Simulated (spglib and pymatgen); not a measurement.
Space group Pnma (No. 62); a = 6.998 Å, b = 9.916 Å, c = 6.956 Å, α = β = γ = 90.00°

```json
[
 {"atom": "K", "site": "4c", "symmetry": ".m.", "x": "0.0338", "y": "0.2500", "z": "0.9932"},
 {"atom": "Mg", "site": "4b", "symmetry": "-1", "x": "0.0000", "y": "0.0000", "z": "0.5000"},
 {"atom": "Cl", "site": "8d", "symmetry": "1", "x": "0.2131", "y": "0.5260", "z": "0.2126"},
 {"atom": "Cl", "site": "4c", "symmetry": ".m.", "x": "0.4937", "y": "0.2500", "z": "0.0514"}
]
```

Problem. Do the factor-group analysis of the Γ-point phonons.

Solution. Point group mmm, 20 atoms in the primitive cell, 60 modes. Γ = 7Ag + 5B1g + 7B2g + 5B3g + 8Au + 10B1u + 8B2u + 10B3u. Acoustic: B1u + B2u + B3u. IR active: 9B1u + 7B2u + 9B3u. Raman active: 7Ag + 5B1g + 7B2g + 5B3g. Silent: 8Au. (Labels as in phonopy's character tables, standard setting.)

Problem. Can this crystal be polar, piezoelectric or chiral, and how many independent tensor components has it?

Solution. Point group: mmm
Centre of inversion: yes
Chiral (Sohncke) group: no
Spontaneous polarisation: forbidden
Dielectric tensor: 3 independent; non-zero ε11, ε22, ε33
Piezoelectric tensor: all zero
Elastic tensor: 9 independent; non-zero C11, C12, C13, C22, C23, C33, C44, C55, C66

(Cartesian frame: a along x, b in the xy plane; Voigt indices.)

The structure is the DFT-relaxed one (GGA, GGA+U or r2SCAN) of Materials Project entry mp-27865. By spglib and pymatgen, symprec 0.01 Å.
